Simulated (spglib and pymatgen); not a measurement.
Total pair distribution g(r) of the ideal crystal, all pairs weighted alike, broadened by a Gaussian of σ = 0.08 Å:

```
r (Å) | g(r)
      2.3 |  0.00
      2.4 |  0.04
      2.5 | ### 0.91
      2.6 | #################### 5.46
      2.7 | ############################## 8.24
      2.8 | ############ 3.22
      2.9 | # 0.32
      3.0 |  0.01
      3.1 |  0.00
      3.2 |  0.00
      3.3 |  0.00
      3.4 |  0.00
      3.5 |  0.00
      3.6 |  0.12
      3.7 | #### 1.11
      3.8 | ######## 2.25
      3.9 | #### 0.97
      4.0 |  0.09
      4.1 |  0.04
      4.2 | # 0.32
      4.3 | ## 0.58
      4.4 | # 0.24
      4.5 | ## 0.43
      4.6 | ########## 2.79
      4.7 | ############### 4.22
      4.8 | ##### 1.44
      4.9 | # 0.34
      5.0 | ###### 1.63
      5.1 | ######### 2.41
      5.2 | ### 0.77
      5.3 | # 0.36
      5.4 | #### 1.04
      5.5 | ### 0.74
      5.6 |  0.11
      5.7 |  0.00
      5.8 |  0.02
      5.9 | # 0.36
      6.0 | ###### 1.54
```

Task: To which candidate does the pair distribution belong?
A. SiRu, P2₁3 (No. 198), a = b = c = 4.7086 Å, α = β = γ = 90.00°
B. Al2Ru, Fddd, origin choice 1 (No. 70), a = 4.7050 Å, b = 7.9797 Å, c = 8.7830 Å, α = β = γ = 90.00°
C. OsRu3, P6₃/mmc (No. 194), a = b = 5.4304 Å, c = 4.2910 Å, α = β = 90.00°, γ = 120.00°
D. Sb2Os, Pnnm (No. 58), a = 5.9654 Å, b = 6.7235 Å, c = 3.2431 Å, α = β = γ = 90.00°

Result: C, OsRu3, P6₃/mmc (No. 194), a = b = 5.4304 Å, c = 4.2910 Å, α = β = 90.00°, γ = 120.00°

Other candidates: Al2Ru, DFT-relaxed, Materials Project mp-10910; Sb2Os, DFT-relaxed, Materials Project mp-2695; SiRu, DFT-relaxed, Materials Project mp-189.

Structure: Materials Project mp-974326, relaxed with DFT. Worked out with spglib and pymatgen to 0.01 Å.
